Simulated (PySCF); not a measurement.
Ligands exchanged one at a time, Ge Br-OCH3. All species are isolated molecules in the gas phase. One relaxed conformer stands for each flexible species; it need not be the lowest. Strings in code marks are SMILES.

The LUMO from two functionals at the same geometries (PBE0-D3(BJ)/def2-SVP), both in PySCF: PBE-D3(BJ)/def2-TZVP and PBE0-D3(BJ)/def2-TZVP. 

| species | PBE-D3(BJ)/def2-TZVP (eV) |
|---|---|
| 0 of 4 Br replaced by OCH3 (`[Br][Ge]([Br])([Br])[Br]`) | -3.73 |
| 1 of 4 Br replaced by OCH3 (`C[O][Ge]([Br])([Br])[Br]` (C–O–Ge–Br torsion 60°)) | -3.13 |
| 2 of 4 Br replaced by OCH3 | -2.43 |
| 3 of 4 Br replaced by OCH3 (`[Br][Ge]([O]C)([O]C)[O]C`) | -1.61 |

Q: What does PBE0-D3(BJ)/def2-TZVP give for each?

A: 
- 0 of 4 Br replaced by OCH3 (`[Br][Ge]([Br])([Br])[Br]`): -2.90
- 1 of 4 Br replaced by OCH3 (`C[O][Ge]([Br])([Br])[Br]` (C–O–Ge–Br torsion 60°)): -2.26
- 2 of 4 Br replaced by OCH3: -1.49
- 3 of 4 Br replaced by OCH3 (`[Br][Ge]([O]C)([O]C)[O]C`): -0.57
Over these rows, drawn at random from the members with no instability flagged (it was tested for open shells, ions and some series alone), PBE minus PBE0-D3(BJ): mean -0.92 eV, from -1.03 eV to -0.83 eV.
